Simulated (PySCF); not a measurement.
Gas-phase reaction: Ga₂O + 5 Cl ⇌ 2 GaCl₂ + ClO

Energies from PySCF (xtb for GFN2), thermal terms from the rigid-rotor harmonic-oscillator model, ideal gas at 1 bar. † marks an energy on the PBE0/def2-TZVP geometry and frequencies; other levels use their own. Open shells (unrestricted): Cl (multiplicity 2, electronic degeneracy 6), GaCl₂ (multiplicity 2), ClO (multiplicity 2, electronic degeneracy 4); the rest are closed-shell singlets. GFN2 has no spin-polarisation term. Spin-orbit splitting is ignored; it lowers the true energy and changes the entropy of Cl, ClO. B3LYP is the form with VWN-RPA correlation. Ga: all electrons, no relativistic terms. GaCl₂: computed as isolated molecules; such fragments, hydroxides, amides, oligomers or adducts are transient or little studied in the gas. The harmonic model lacks anharmonicity and excited electronic states, which grow with temperature; levels with a mode under 35 cm⁻¹ are left out. Soft modes under 120 cm⁻¹ make the harmonic entropy rough for Ga₂O, GaCl₂.

```
level               ΔE electronic, kJ  ΔH°(298 K), kJ  ΔS°(298 K), J/K  ΔG°(1800 K), kJ
------------------  -----------------  --------------  ---------------  ---------------
B3LYP/def2-TZVP†                 -691            -692             -297             -131
GFN2-xTB                         -718            -719             -276             -195
PBE0/def2-QZVP†                  -779            -780             -297             -219
PBE0/def2-TZVP                   -781            -782             -297             -220
LDA/def2-TZVP†                   -970            -971             -297             -410
ωB97X-V/def2-TZVP†               -752            -753             -297             -192
```
ΔH° is lowest at LDA/def2-TZVP† and highest at B3LYP/def2-TZVP†. No reference value is set beside these.
